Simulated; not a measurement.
# Mg on Ag(100): change of the work function, part 4 of 5

How does Mg on the hollow site change the work function of Ag(100) as the layer fills?

Plane-wave DFT, PBE, built-in PAW (the session's first sound run).

So far, work function, upper face (eV): step 2 (the clean slab) 4.20; step 3 (37 atoms, coverage 0.111 ML, cell 3x3) 3.73; step 4 (17 atoms, coverage 0.25 ML, cell 2x2) 3.36; step 5 (18 atoms, coverage 0.5 ML, cell 2x2) 3.10.

## Step 6: Adsorbate added, k-mesh 10×10×1, coverage 1 ML

System of this step: Mg/Ag(100). The cell holds 5 atoms: 4 Ag and 1 Mg. Its edges and angles: a = 2.892 Å, b = 2.892 Å, c = 26.433 Å, α = 90.0°, β = 90.0°, γ = 90.0°. Vacuum lies along c.

Another coverage, to see how the dipoles act on each other as their distance changes.

input.yaml

```yaml
crystal:
  lattice:
    - [2.8920667351, 0.0, 0.0]
    - [0.0, 2.8920667351, 0.0]
    - [0.0, 0.0, 26.4326307921]
  atoms:
    - { symbol: Ag, position: [0.5, 0.5, 0.3404882424] }
    - { symbol: Ag, position: [0.0, 0.0, 0.4178547374] }
    - { symbol: Ag, position: [0.5, 0.5, 0.4978392352] }
    - { symbol: Ag, position: [0.0, 0.0, 0.5763158359] }
    - { symbol: Mg, position: [0.5, 0.5, 0.6595117576] }
kpoints:
  mp_grid: { grid: [10, 10, 1] }
hamiltonian:
  xc: pbe
scf:
  occupations: { method: fermi_dirac, width: 0.1 }
  convergence: { dr2_threshold: 1.0e-08 }
efield:
  axis: 3
  dipole_correction: true
  ramp_position: 0.97
  ramp_width: 0.06
relax:
  f_tol: 0.02
  max_steps: 60
  constraints: [{ sites: [0, 1] }]
output:
  bader: true
  write_potential: true
  write_density: true
  volumetric_format: npy
```

Run with:

```console
dft run input.yaml --threads 4 --pin off --max-ram 12288MiB --backend cpu --events-out ev --progress --plain --runs-dir out
```

Numbers of over 12 decimals in the logs are rounded to 6 here.

Output:

```text
[...]
Crystal: 5 atoms, lattice volume = 221.084 Å³
Basis set: ecut = 420 eV, 4309 PW (Γ), exchange–correlation on 40×40×360 points (8 copies of the dense FFT grid, shifted against one another)
Bands: 52, of which v1, the nominal top of the filled ones, is band 43 counted from 1 (42 counted from 0)
Symmetry: 8 space group operations
[...]
- { symbol: Ag, position: [0, 0.0, 0.578499] }
    - { symbol: Mg, position: [0.500000, 0.500000, 0.657011] }
--- Bader charges: 5 sites ---
  site symbol  charge [e]  shift [e]
     0     Ag     -0.0192     0.0000
     1     Ag      0.0204     0.0000
     2     Ag     -0.0127     0.0000
     3     Ag     -0.8887     0.0000
     4     Mg      0.9003     0.0000
  estimated error of the sums over rays = 2.9e-4 e
[key lines of the parts left out:]
SCF converged after 8 iterations
Free energy (F): -32285.331358 eV
Fermi energy:    3.556946 eV
Dipole field:    D = 0.015247 V/Å  (p = 0.018629 e·Å, saw-weighted, corrected)
Work function:   Φ+ = 3.9084 eV   Φ− = 4.3115 eV
```

The job ended after 25 s (4 threads of Intel Xeon Platinum 8175M at 2.50GHz (Skylake/Cascade Lake), shared host; peak memory 0.66 GiB).

Step by step:

| step | energy less that of the first step (eV) | largest force component (eV/Å) |
| --- | --- | --- |
| 1 | 0.0000 | 0.3312 |
| 2 | -0.0147 | 0.0695 |
| 3 | -0.0160 | 0.0142 |

The run keeps the 8 symmetry operations that it works with, so distortions that break them were not tested.

The atoms that moved most (Å):

| atom | dx | dy | dz | length |
| --- | --- | --- | --- | --- |
| Mg5 | 0.000 | 0.000 | -0.066 | 0.066 |
| Ag4 | 0.000 | 0.000 | 0.058 | 0.058 |

The relaxation took 3 steps and lowered the energy by 0.016 eV; the largest force on the free atoms ends at 0.014 eV/Å.

The covered face has 3.91 eV, -0.30 eV against the clean one; the bare back face has moved by +0.12 eV, a measure of how thin the slab is.

## Step 7: Work function against coverage

This step: plane-wave DFT, PBE, built-in PAW; work function against coverage.

The runs are now put side by side.

Numbers from this step:

| Item | Value |
| --- | --- |
| work function of the clean face | 4.204 eV |
| largest change of the work function | -1.101 eV |

Table of work function of the covered face by coverage:

| coverage (adsorbates/nm²) | work function of the covered face (eV) |
| --- | --- |
| 0.00 | 4.20 |
| 1.33 | 3.73 |
| 2.99 | 3.36 |
| 5.98 | 3.10 |
| 11.96 | 3.91 |

The dipole per adsorbate comes from the change of the cell's dipole. Coverage, by row:

| coverage (1/nm²) | coverage (ML) | work function (eV) | change (eV) | dipole per adsorbate, positive end outwards (debye) | mean height of the added atoms over the highest substrate atom (Å) |
| --- | --- | --- | --- | --- | --- |
| 1.328 | 0.1111 | 3.732 | -0.4716 | 1.025 | 1.827 |
| 2.989 | 0.25 | 3.362 | -0.8422 | 0.803 | 1.851 |
| 5.978 | 0.5 | 3.103 | -1.101 | 0.484 | 1.892 |
| 11.96 | 1 | 3.908 | -0.2956 | 0.092 | 2.075 |

## Step 8: The 0.25 ML cell at another level of theory, functional RPBE

This step: plane-wave DFT, RPBE, built-in PAW.

System of this step: Mg/Ag(100). The cell holds 17 atoms: 16 Ag and 1 Mg. Its edges and angles: a = 5.784 Å, b = 5.784 Å, c = 26.433 Å, α = 90.0°, β = 90.0°, γ = 90.0°. Vacuum lies along c.

The geometry is kept and the functional is RPBE.

input.yaml

```yaml
crystal:
  lattice:
    - [5.7841334702, 0.0, 0.0]
    - [0.0, 5.7841334702, 0.0]
    - [0.0, 0.0, 26.4326307921]
  atoms:
    - { symbol: Ag, position: [0.25, 0.25, 0.3404882424] }
    - { symbol: Ag, position: [0.0, 0.0, 0.4178547374] }
    - { symbol: Ag, position: [0.25, 0.25, 0.4974151048] }
    - { symbol: Ag, position: [-0.0028992666, -0.0028992666, 0.578513299] }
    - { symbol: Ag, position: [0.25, 0.75, 0.3404882424] }
    - { symbol: Ag, position: [0.0, 0.5, 0.4178547374] }
    - { symbol: Ag, position: [0.25, 0.75, 0.4982910924] }
    - { symbol: Ag, position: [-0.0028992666, 0.5028992666, 0.578513299] }
    - { symbol: Ag, position: [0.75, 0.25, 0.3404882424] }
    - { symbol: Ag, position: [0.5, 0.0, 0.4178547374] }
    - { symbol: Ag, position: [0.75, 0.25, 0.4982910924] }
    - { symbol: Ag, position: [0.5028992666, -0.0028992666, 0.578513299] }
    - { symbol: Ag, position: [0.75, 0.75, 0.3404882424] }
    - { symbol: Ag, position: [0.5, 0.5, 0.4178547374] }
    - { symbol: Ag, position: [0.75, 0.75, 0.4982082312] }
    - { symbol: Ag, position: [0.5028992666, 0.5028992666, 0.578513299] }
    - { symbol: Mg, position: [0.25, 0.25, 0.6485574658] }
kpoints:
  mp_grid: { grid: [5, 5, 1] }
hamiltonian:
  xc: rpbe
scf:
  occupations: { method: fermi_dirac, width: 0.1 }
  convergence: { dr2_threshold: 1.0e-08 }
efield:
  axis: 3
  dipole_correction: true
  ramp_position: 0.97
  ramp_width: 0.06
output:
  write_potential: true
  write_density: true
  volumetric_format: npy
```

Output:

```text
[...]
Crystal: 17 atoms, lattice volume = 884.335 Å³
Basis set: ecut = 420 eV, 17373 PW (Γ)
Bands: 189, of which v1, the nominal top of the filled ones, is band 157 counted from 1 (156 counted from 0)
Symmetry: 8 space group operations
[...]
k-points: 6 of 25
[...]
SCF iter   1: F=—  HF=-123500.295834 eV  |F-HF|=—  |Δ(HF+E_count)|=         —  Δρ=3.37e-3  dr2=1.60e-1  ethr=1.77e-3  p=0.203 e·Å  D=4.15e-2 V/Å  ΔV_dip=-1.10 eV  dr2_dipole=1.48e-2  V_vac-E_F(+/−)=2.95/4.05 eV  ⟨swp⟩=7.3  Hψ=4609  notcnv=0  defer=53
[...]
SCF iter  10: F=-123500.278972 eV  HF=-123500.278972 eV  |F-HF|=1.73e-9  |Δ(HF+E_count)|=   5.54e-9  Δρ=7.79e-7  dr2=7.74e-9  ethr=3.18e-12  p=0.142 e·Å  D=2.91e-2 V/Å  ΔV_dip=-0.77 eV  dr2_dipole=8.23e-12  V_vac-E_F(+/−)=3.28/4.05 eV  ⟨swp⟩=15.0  Hψ=5707  notcnv=0
SCF 1 converged in 10 iterations: F = -123500.278972 eV  dr2 = 7.74e-9
[...]
SCF converged after 10 iterations
Free energy (F): -123500.278972 eV
[...]
Internal energy: -123500.091320 eV  (E = F + TS)
E sigma→0 (E₀):  -123500.185146 eV
Entropy (-TS):   -0.187652 eV (-11.038 meV/atom)
Fermi energy:    3.149956 eV
Dipole field:    D = 0.029145 V/Å  (p = 0.142438 e·Å, saw-weighted, corrected)
Work function:   Φ+ = 3.2827 eV   Φ− = 4.0531 eV
[...]
--- Band table (eV; the first three rows and the last of 6) ---
  k-point 0: bands = [... 153 lower, 2.6971, 2.7193, 2.7326, 2.9159, 3.1560, 3.2867, 3.2867, 3.6641, ... 28 higher]
  k-point 1: bands = [... 153 lower, 2.0648, 2.9373, 2.9622, 3.0736, 3.3877, 3.6355, 3.9108, 4.5948, ... 28 higher]
  k-point 2: bands = [... 153 lower, 1.9092, 2.8287, 3.4758, 3.5080, 3.8700, 4.1588, 4.2615, 4.2988, ... 28 higher]
  k-point 5: bands = [... 153 lower, 1.1863, 1.2623, 1.9623, 2.1608, 2.8430, 2.9938, 3.6923, 3.9884, ... 28 higher]
```

It took 38 s on 4 threads; peak memory 3.4 GiB; 2.5 min of CPU time.

Reading the cycles: dr2 is the Hartree energy of the density residual (eV), the measure of convergence; HF is the Harris–Foulkes estimate of the energy, which meets the free energy F at convergence.

Numbers from this step:

| Quantity | Value |
| --- | --- |
| energy at zero smearing | -123500.1851 eV |
| work function, upper face | 3.283 eV |
| work function, lower face | 4.053 eV |
| dipole along the normal | 0.1424 e·Å |
| step between the vacuum levels | -0.7704 eV |

The work function comes to 3.28 eV, -0.08 eV from the first level.

## Step 9: The 0.25 ML cell at another level of theory, functional PBEsol

This step: plane-wave DFT, PBEsol, built-in PAW.

The geometry is kept and the functional is PBEsol.

Edit input.yaml of step 8 so:

```diff
@@ -26,3 +26,3 @@
 hamiltonian:
-  xc: rpbe
+  xc: pbesol
 scf:
```

Output:

```text
[...]
Crystal: 17 atoms, lattice volume = 884.335 Å³
Basis set: ecut = 420 eV, 17373 PW (Γ)
Bands: 189, of which v1, the nominal top of the filled ones, is band 157 counted from 1 (156 counted from 0)
Symmetry: 8 space group operations
[...]
k-points: 6 of 25
[...]
SCF iter   1: F=—  HF=-122263.214250 eV  |F-HF|=—  |Δ(HF+E_count)|=         —  Δρ=5.09e-3  dr2=2.36e-1  ethr=1.77e-3  p=0.203 e·Å  D=4.15e-2 V/Å  ΔV_dip=-1.10 eV  dr2_dipole=1.67e-3  V_vac-E_F(+/−)=3.23/4.33 eV  ⟨swp⟩=7.2  Hψ=4608  notcnv=0  defer=59
[...]
SCF iter  10: F=-122263.162949 eV  HF=-122263.162949 eV  |F-HF|=1.56e-9  |Δ(HF+E_count)|=  2.91e-10  Δρ=5.11e-7  dr2=3.20e-9  ethr=3.18e-12  p=0.187 e·Å  D=3.82e-2 V/Å  ΔV_dip=-1.01 eV  dr2_dipole=1.75e-10  V_vac-E_F(+/−)=3.37/4.38 eV  ⟨swp⟩=17.8  Hψ=4782  notcnv=0
SCF 1 converged in 10 iterations: F = -122263.162949 eV  dr2 = 3.20e-9
[...]
SCF converged after 10 iterations
Free energy (F): -122263.162949 eV
[...]
Internal energy: -122262.968520 eV  (E = F + TS)
E sigma→0 (E₀):  -122263.065735 eV
Entropy (-TS):   -0.194429 eV (-11.437 meV/atom)
Fermi energy:    2.882716 eV
Dipole field:    D = 0.038173 V/Å  (p = 0.186556 e·Å, saw-weighted, corrected)
Work function:   Φ+ = 3.3749 eV   Φ− = 4.3839 eV
[...]
--- Band table (eV; the first three rows and the last of 6) ---
  k-point 0: bands = [... 153 lower, 2.4359, 2.4632, 2.4762, 2.6260, 2.8632, 2.9999, 2.9999, 3.4259, ... 28 higher]
  k-point 1: bands = [... 153 lower, 1.8071, 2.6781, 2.7063, 2.7881, 3.1006, 3.3525, 3.6820, 4.3289, ... 28 higher]
  k-point 2: bands = [... 153 lower, 1.6479, 2.5789, 3.2091, 3.2428, 3.6111, 3.8801, 3.9845, 4.0180, ... 28 higher]
  k-point 5: bands = [... 153 lower, 0.9515, 1.0194, 1.7192, 1.9008, 2.5879, 2.7303, 3.4437, 3.7212, ... 28 higher]
```

It took 36 s on 4 threads; peak memory 3.4 GiB; 2.3 min of CPU time.

Numbers from this step:

- energy at zero smearing: -122263.0657 eV
- work function, upper face: 3.375 eV
- work function, lower face: 4.384 eV
- dipole along the normal: 0.1866 e·Å
- step between the vacuum levels: -1.009 eV

The work function comes to 3.37 eV, +0.01 eV from the first level.

## Step 10: The 0.25 ML cell at another level of theory, functional LDA

This step: plane-wave DFT, LDA, built-in PAW.

The geometry is kept and the functional is LDA.

Edit input.yaml of step 9 so:

```diff
@@ -26,3 +26,3 @@
 hamiltonian:
-  xc: pbesol
+  xc: lda
 scf:
```

Output:

```text
[...]
Crystal: 17 atoms, lattice volume = 884.335 Å³
Basis set: ecut = 420 eV, 17373 PW (Γ)
Bands: 189, of which v1, the nominal top of the filled ones, is band 157 counted from 1 (156 counted from 0)
Symmetry: 8 space group operations
[...]
k-points: 6 of 25
[...]
k-point 0: bands = [... 153 lower, 2.2168, 2.2471, 2.2605, 2.4107, 2.6520, 2.7921, 2.7921, 3.2006, ... 28 higher]
  k-point 1: bands = [... 153 lower, 1.5827, 2.4552, 2.4856, 2.5700, 2.8892, 3.1425, 3.4580, 4.1032, ... 28 higher]
  k-point 2: bands = [... 153 lower, 1.4213, 2.3541, 2.9801, 3.0172, 3.3897, 3.6477, 3.7589, 3.7952, ... 28 higher]
  k-point 5: bands = [... 153 lower, 0.7244, 0.7931, 1.4902, 1.6699, 2.3544, 2.5028, 3.2135, 3.4929, ... 28 higher]
[key lines of the parts left out:]
SCF converged after 9 iterations
Free energy (F): -121226.100278 eV
Fermi energy:    2.660254 eV
Dipole field:    D = 0.043611 V/Å  (p = 0.213132 e·Å, saw-weighted, corrected)
Work function:   Φ+ = 3.5267 eV   Φ− = 4.6795 eV
```

Elapsed: 39 s, on 4 threads; peak memory 3.4 GiB.

The work function comes to 3.53 eV, +0.16 eV from the first level.

## Step 11: Comparing the runs

Times are for 4 threads of Intel Xeon Platinum 8175M at 2.50GHz (Skylake/Cascade Lake), shared host. Results by setting:

| no. | functional | work function, upper face (eV) | dipole along the normal (e·Å) | time | memory (GiB) |
| --- | --- | --- | --- | --- | --- |
| 1 | rpbe | 3.283 | 0.1424 | 38 s | 3.4 |
| 2 | pbesol | 3.375 | 0.1866 | 36 s | 3.4 |
| 3 | lda | 3.527 | 0.2131 | 39 s | 3.4 |

## Step 12: Varying the input

This step: plane-wave DFT, PBE, built-in PAW.

System of this step: Mg/Ag(100). The cell holds 5 atoms: 4 Ag and 1 Mg. Its edges and angles: a = 2.892 Å, b = 2.892 Å, c = 26.433 Å, α = 90.0°, β = 90.0°, γ = 90.0°. Vacuum lies along c.

An input spoilt on purpose, to show how the run answers: it repeats the earlier run at 1 ML with efield.axis from 3 to 2, and scf.max_iter set to 100.

input.yaml

```yaml
crystal:
  lattice:
    - [2.8920667351, 0.0, 0.0]
    - [0.0, 2.8920667351, 0.0]
    - [0.0, 0.0, 26.4326307921]
  atoms:
    - { symbol: Ag, position: [0.5, 0.5, 0.3404882424] }
    - { symbol: Ag, position: [0.0, 0.0, 0.4178547374] }
    - { symbol: Ag, position: [0.5, 0.5, 0.4978392352] }
    - { symbol: Ag, position: [0.0, 0.0, 0.5763158359] }
    - { symbol: Mg, position: [0.5, 0.5, 0.6595117576] }
kpoints:
  mp_grid: { grid: [10, 10, 1] }
hamiltonian:
  xc: pbe
scf:
  occupations: { method: fermi_dirac, width: 0.1 }
  convergence: { dr2_threshold: 1.0e-08 }
  max_iter: 100
efield:
  axis: 2
  dipole_correction: true
  ramp_position: 0.97
  ramp_width: 0.06
relax:
  f_tol: 0.02
  max_steps: 60
  constraints: [{ sites: [0, 1] }]
output:
  bader: true
  write_potential: true
  write_density: true
  volumetric_format: npy
```

Output:

```text
The last accepted step is kept in <dir> (removed where the run ends without a failure and the disk answers)
Engine: dft, x86_64-unknown-linux-gnu
Pseudopotentials: kind: paw
Pseudopotential: Ag, paw, valence charge 19, recommended cutoff 420 eV (normal), Ag.paw
Pseudopotential: Mg, paw, valence charge 10, recommended cutoff 420 eV (normal), Mg.paw
Functional definition: PBE
  parameter kappa = 0.804
  parameter beta = 0.066725
  exchange = pbe_x(kappa = kappa, mu = beta*pi^2/3)
  correlation = pbe_c(beta = beta)
Crystal: 5 atoms, lattice volume = 221.084 Å³
Basis set: ecut = 420 eV, 4309 PW (Γ), exchange–correlation on 40×40×360 points (8 copies of the dense FFT grid, shifted against one another)
Bands: 52, of which v1, the nominal top of the filled ones, is band 43 counted from 1 (42 counted from 0)
Symmetry: 2 space group operations
k-points: 36 of 100 (time reversal used)
Non-local potential: Ag, projectors of the file, l = 0: 3, l = 1: 2, l = 2: 2, l = 3: 1
Non-local potential: Mg, projectors of the file, l = 0: 3, l = 1: 2, l = 2: 1
PAW form: soft (Blöchl's): semilocal exchange-correlation on the pseudo side does not see the compensation charge
PAW one-centre angular grid: Ag, 590 points (default); XC on 64 Gauss nodes
PAW one-centre angular grid: Mg, 110 points (default); XC on 64 Gauss nodes
Initial density: superposition of atomic densities (neutral atoms: chi_scale 0, normalization atom), corrected by the library's trained network
Initial wavefunctions: pseudopotential atomic-orbital guess
Functional: x = pbe(κ = 0.804, μ = 0.219515), c = pbe(β = 0.066725)
Error: efield: ion 1 (Ag) at fractional coordinate 0.0000 along the field axis lies inside the sawtooth ramp with 2 of the planes that the density is read on at each end, [0.8700, 0.1300] — the ramp must sit in vacuum (an ion there feels the fictitious reversed slope); set or move the ramp (efield.ramp_position / ramp_width) or move the geometry
```

It took 0.37 s on 4 threads; peak memory 0.42 GiB.

The run ended with an error.

The program's message: “Error: efield: ion 1 (Ag) at fractional coordinate 0.0000 along the field axis lies inside the sawtooth ramp with 2 of the planes that the density is read on at each end, [0.8700, 0.1300] — the ramp m …”

The fault put into the input: the field along an axis without vacuum.

(Part 4 of 5 ends here.)

[Logs are printed without paths, hosts, clocks, repeated set-up lines and the standing remarks that a program may print on its own settings, such as how far it seeks lower states.]

[Hosts, paths, dates, database ids (printed as entryN), source tags and the programs' standing remarks are cut or masked in the printed files.]

[Maps of the electrostatic potential energy from the program leave out the sawtooth potential of an applied field or a dipole correction, so their vacuum need not be flat; planar profiles and work functions include it.]
